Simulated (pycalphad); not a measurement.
# Effect of Ta content in Al-Ta

Computed with pycalphad from the COST 507 light-alloy database (1999), at 1 atm. No gas phase is included, though pure Al would boil below 3010 K. The data set is of 1999 and partly superseded. Phase fractions are per mole of atoms. Diffusion is slow at the low end, where real alloys seldom reach equilibrium.

```csv
alloy,liquidus (K),first solid,solidus (K),phases at 750 K
Al-42.7Ta (at.%),1830,AL3TA2_H,1820,"AL3TA2_L 0.86, SIGMA 0.14"
Al-64.05Ta (at.%),(withheld),(withheld),(withheld),(withheld)
Al-85.4Ta (at.%),3010,bcc,2270,"SIGMA 0.54, bcc 0.46"
```

Question: Complete the blanks.

Answer: 
- Al-64.05Ta (at.%), liquidus (K): 2267
- Al-64.05Ta (at.%), first solid: SIGMA
- Al-64.05Ta (at.%), solidus (K): 1950
- Al-64.05Ta (at.%), phases at 750 K: SIGMA 1.00

Database names, with the compositions (at.%) that they take in these runs: AL3TA2_H: Al 60 Ta 40; SIGMA: Ta 57-73 Al 27-43; AL3TA2_L: Al 60 Ta 40.
